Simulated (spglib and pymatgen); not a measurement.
Space group P4/mbm (No. 127); a = 8.485 Å, b = 8.485 Å, c = 4.998 Å, α = 90.00°, β = 90.00°, γ = 90.00°

```csv
atom,site,symmetry,x,y,z
Pr,2a,4/m..,0.0000,0.0000,0.0000
Cd,4g,m.2m,0.3800,0.1200,0.0000
Cu,8k,..m,0.1785,0.3215,0.2479
Cu,8j,m..,0.2086,0.0637,0.5000
Cu,2c,m.mm,0.0000,0.5000,0.5000
```

### Question
Which reflections appear in the electron diffraction pattern down [011]?

### Answer
one of each Friedel pair, out to 0.63 1/Å (kinematic intensities, thin crystal, no double diffraction; above 0.5 % of the strongest):

| hkl | g (1/Å) | d (Å) | I (%) |
|---|---|---|---|
| 200 | 0.236 | 4.242 | 3.0 |
| 1 1 -1 | 0.260 | 3.840 | 1.6 |
| 1 -1 1 | 0.260 | 3.840 | 1.6 |
| 2 1 -1 | 0.331 | 3.022 | 6.4 |
| 2 -1 1 | 0.331 | 3.022 | 6.4 |
| 3 1 -1 | 0.423 | 2.364 | 100 |
| 3 -1 1 | 0.423 | 2.364 | 100 |
| 0 2 -2 | 0.464 | 2.153 | 77 |
| 1 2 -2 | 0.479 | 2.087 | 94 |
| 1 -2 2 | 0.479 | 2.087 | 94 |
| 2 2 -2 | 0.521 | 1.920 | 2.1 |
| 2 -2 2 | 0.521 | 1.920 | 2.1 |
| 4 1 -1 | 0.526 | 1.903 | 12 |
| 4 -1 1 | 0.526 | 1.903 | 12 |
| 5 1 -1 | 0.633 | 1.579 | 17 |
| 5 -1 1 | 0.633 | 1.579 | 17 |

Coordinates from mp-1191054 of the Materials Project (computed, not measured). By spglib and pymatgen, symprec 0.01 Å.
